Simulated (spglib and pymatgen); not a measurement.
A powder of Ca2Nb2O7 is cubic.

Simulated powder pattern, Fe Kα, λ = 1.93735 Å (kinematic, ideal powder, no thermal factors, no anomalous dispersion; the 18 strongest lines at most, above 1 %, up to 2θ = 90°):

```tsv
2θ (°)	I/Imax (%)
18.24	32
35.34	21
36.97	100
42.95	23
53.28	1.1
56.80	6.8
62.36	47
65.57	4.4
73.77	3.6
74.76	39
78.71	9.4
81.63	4.4
89.34	6.0
```

Problem. Assign Miller indices and find the cell.

Solution. With 1/d² = (h² + k² + l²)/a², the values of sin²θ stand in the ratios 3 : 11 : 12 : 16 : 24 : 27 : 32 : 35 : 43 : 44 : 48 : 51 : 59. Centring F, a = 10.583 Å, b = 10.583 Å, c = 10.583 Å, α = 90.00°, β = 90.00°, γ = 90.00°. Lines: 18.24° (111), 35.34° (311), 36.97° (222), 42.95° (400), 53.28° (422), 56.80° (333)+(511), 62.36° (440), 65.57° (531), 73.77° (533), 74.76° (622), 78.71° (444), 81.63° (551)+(711), 89.34° (731)+(553). The structure behind the pattern has space group Fd-3m, origin choice 1 (No. 227); the lines alone need not fix it.

The structure is the DFT-relaxed one (GGA, GGA+U or r2SCAN) of Materials Project entry mp-4155. (spglib and pymatgen; tolerance 0.01 Å.)
